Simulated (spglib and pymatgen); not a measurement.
This cell was written in a non-standard basis with a shifted origin.

```
CELL_PARAMETERS angstrom
      4.39007    11.23295    -4.54510
      1.34603     0.70727   -10.17947
     -2.89218     3.98093    -5.87432
ATOMIC_POSITIONS crystal
  P  0.29683 0.84832 0.06725
  P  0.76813 0.34622 0.81695
  P  0.41713 0.97102 0.04315
  P  0.88843 0.46892 0.35505
  Se 0.60863 0.02922 0.66945
  Se 0.76243 0.58312 0.78545
  Se 0.32543 0.05862 0.61765
  Se 0.84833 0.06732 0.11235
  Se 0.76463 0.72702 0.14025
  Se 0.10243 0.81142 0.39055
  Se 0.42283 0.73412 0.47405
  Se 0.42063 0.59022 0.12105
  Se 0.85983 0.25862 0.38325
  Se 0.33693 0.24992 0.94115
  Se 0.57663 0.28802 0.94265
  Se 0.08283 0.50582 0.21575
  Tl 0.10033 0.34232 0.77765
  Tl 0.08493 0.97492 0.66045
  Y  0.59463 0.44312 0.40475
  Y  0.59063 0.87412 0.47775
```

Task: Determine the space group and list the independent atoms.

Result: Monoclinic, point group 2, Pearson symbol mP20; the primitive cell holds 20 atoms. Sites, in one of the equivalent choices of origin:

Space group P2₁ (No. 4); a = 6.871 Å, b = 7.663 Å, c = 10.363 Å, α = 90.00°, β = 91.13°, γ = 90.00°

| atom | site | symmetry | x | y | z |
|---|---|---|---|---|---|
| Y | 2a | 1 | 0.7155 | 0.4980 | 0.5020 |
| Tl | 2a | 1 | 0.1837 | 0.2202 | 0.9923 |
| P | 2a | 1 | 0.1876 | 0.5092 | 0.3245 |
| P | 2a | 1 | 0.3103 | 0.7281 | 0.2042 |
| Se | 2a | 1 | 0.4245 | 0.3095 | 0.3302 |
| Se | 2a | 1 | 0.4316 | 0.3086 | 0.6720 |
| Se | 2a | 1 | 0.1294 | 0.6332 | 0.5160 |
| Se | 2a | 1 | 0.1000 | 0.9388 | 0.2328 |
| Se | 2a | 1 | 0.9087 | 0.4125 | 0.2443 |
| Se | 2a | 1 | 0.3472 | 0.6361 | 0.0098 |

Coordinates from mp-1105136 of the Materials Project (computed, not measured). (spglib and pymatgen; tolerance 0.01 Å.)
